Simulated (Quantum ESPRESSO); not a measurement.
# Electric field gradients in Na$_{2}$LiTlF$_{6}$

```
CELL_PARAMETERS angstrom
      0.00000     4.17574     4.17574
      4.17574     0.00000     4.17574
      4.17574     4.17574     0.00000
ATOMIC_POSITIONS crystal
  Na 0.25000 0.25000 0.25000
  Na 0.75000 0.75000 0.75000
  Li 0.50000 0.50000 0.50000
  Tl 0.00000 0.00000 0.00000
  F  0.25977 0.25977 0.74023
  F  0.74023 0.74023 0.25977
  F  0.74023 0.25977 0.25977
  F  0.25977 0.74023 0.74023
  F  0.25977 0.74023 0.25977
  F  0.74023 0.25977 0.74023
```
The geometry is a computed Materials Project entry, not a measured one. It is Na2LiTlF6 in Fm-3m; whether this form has been observed was not checked. Stability against distortions was not tested.

Convention: |Vzz| is the largest principal value, η_Q = (Vxx − Vyy)/Vzz, |C_Q| = |eQVzz/h|. Cores are frozen. Against all-electron runs on small test molecules, this scheme's |Vzz| missed by −6 to +4 % (−29 % in KF) on F. The structure is static (0 K, no zero-point motion).

Quadrupole moments taken as inputs (sizes, barn, from the tables of PySCF and pymatgen): ²³Na 0.104, ⁷Li 0.0401.

**Question.** What do the calculations give at each independent site (field gradients by a PBE PAW density (pw.x of a modified build of Quantum ESPRESSO, JTH datasets) with the all-electron reconstruction of Petrilli and co-workers, 30 Ha, k-mesh 5×5×5 through Γ)?

**Answer.** 
| site | site symmetry | Vzz (a.u.) | η_Q | ∣C_Q∣ (MHz) |
|---|---|---|---|---|
| Na (atoms 1, 2) | -43m | 0 | – | 0 (²³Na) |
| Li (atom 3) | m-3m | 0 | – | 0 (⁷Li) |
| Tl (atom 4) | m-3m | 0 | – | – |
| F (atoms 5, 6, 7, 8, 9, 10) | 4mm | 0.977 | 0.00 | – |
